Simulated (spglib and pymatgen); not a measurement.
Space group C2/m (No. 12); a = 15.261 Å, b = 3.703 Å, c = 10.658 Å, α = 90.00°, β = 123.42°, γ = 90.00°

| atom | site | symmetry | x | y | z |
|---|---|---|---|---|---|
| Nb | 4i | m | 0.3336 | 0.0000 | 0.1187 |
| Nb | 4i | m | 0.2439 | 0.0000 | 0.3739 |
| Te | 4i | m | 0.0890 | 0.5000 | 0.3224 |
| Te | 4i | m | 0.1288 | 0.0000 | 0.0436 |
| Te | 4i | m | 0.1229 | 0.0000 | 0.6492 |

**Question.** Generate every atomic position in the conventional cell.

**Answer.** 20 atoms, in fractional coordinates:

```tsv
atom	x	y	z
Nb	0.1664	0.5000	0.8813
Nb	0.3336	0.0000	0.1187
Nb	0.6664	0.0000	0.8813
Nb	0.8336	0.5000	0.1187
Nb	0.2439	0.0000	0.3739
Nb	0.2561	0.5000	0.6261
Nb	0.7439	0.5000	0.3739
Nb	0.7561	0.0000	0.6261
Te	0.0890	0.5000	0.3224
Te	0.4110	0.0000	0.6776
Te	0.5890	0.0000	0.3224
Te	0.9110	0.5000	0.6776
Te	0.1288	0.0000	0.0436
Te	0.3712	0.5000	0.9564
Te	0.6288	0.5000	0.0436
Te	0.8712	0.0000	0.9564
Te	0.1229	0.0000	0.6492
Te	0.3771	0.5000	0.3508
Te	0.6229	0.5000	0.6492
Te	0.8771	0.0000	0.3508
```

Structure: Materials Project mp-570451, relaxed with DFT. (spglib and pymatgen; tolerance 0.01 Å.)
